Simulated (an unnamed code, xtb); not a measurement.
One start relaxed at several levels (xtb for GFN2-xTB, else the unnamed code in def2-TZVP; correlated levels with the program's default frozen cores; the unnamed code runs restricted): Al2(mu-Cl)2H4 (intended: bonds 4 Al–Cl, 4 Al–H), every atom displaced at random, sigma 0.10 A.

```xyz
8

Al    -0.0578     1.1070    -1.0180
Al     0.0277    -1.0587     1.0972
Cl    -1.5214     0.2610     0.4212
H      0.2381     2.5941    -0.4846
H     -0.4870     0.7213    -2.5092
Cl     1.4048    -0.2638    -0.5225
H      0.7531    -0.7752     2.3529
H     -0.3574    -2.5856     0.6631
```
Charge 0, spin multiplicity 1.

MP2 started from a stationary point reached with PBE/def2-TZVP. Bonds are judged by distance (1.2 times the sum of covalent radii, 1.32 for bridging hydrogen, 1.5 where pieces are held stiffly; atoms across a flat four-ring of two O, N, S or halogen bridges, and doubly bridged s-block atoms, are not joined).

| level | first stationary point | lowering from it (kcal/mol) | final structure | point group | Al–Cl bonds (Å) | Al–H bonds (Å) | lowest mode (cm⁻¹) | rough cost (core-s, shared machine) |
|---|---|---|---|---|---|---|---|---|
| GFN2-xTB | minimum | 0.0 | same bonds | D2h | 2.194 | 1.540 | 90 | - |
| PBE | minimum | 0.0 | same bonds | D2h | 2.320 | 1.583 | 36 | 200 |
| PBE0 | minimum | 0.0 | same bonds | D2h | 2.301 | 1.573 | 39 | 300 |
| MP2 | minimum | 0.0 | same bonds | D2h | [?] | [?] | 40 | 1000 (from a pre-relaxed start) |

Question: Estimate the withheld MP2 entries.

Answer: 
- MP2, Al–Cl bonds (Å): 2.307
- MP2, Al–H bonds (Å): 1.566
